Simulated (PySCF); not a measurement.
Gas-phase reaction: SiCl3 + SiCl ⇌ 2 SiCl2

Computed with PySCF and rigid-rotor harmonic-oscillator thermochemistry at 1 bar. The comparison is the NASA 1993 polynomial table, which mixes measured and estimated data. After a fit of one offset per element over all species, the range-separated, M06-2X, PBE0/def2-QZVP and CCSD(T)/def2-TZVPP enthalpies, where run, lie to one side of the table for SiCl3 (+68 kJ/mol), SiCl (-55 kJ/mol): a fault of the table's entry, another state or a shared error of the levels is possible; this was not checked at source. † marks an energy on the PBE0/def2-TZVP geometry and frequencies. Open shells (unrestricted): SiCl3 (multiplicity 2), SiCl (multiplicity 2); the rest are closed-shell singlets. Spin-orbit splitting is ignored; it lowers the true energy and changes the entropy of SiCl. The table's entry may be an old estimate for SiCl3, SiCl, SiCl2 (not checked at source).

PBE/def2-TZVP† gives ΔH°(298 K) = -152.2 kJ.

**Question.** What does PBE0/def2-SVP† give, and where does the table lie?

**Answer.** PBE0/def2-SVP†: -140.1 kJ. Table: -145.2 kJ.
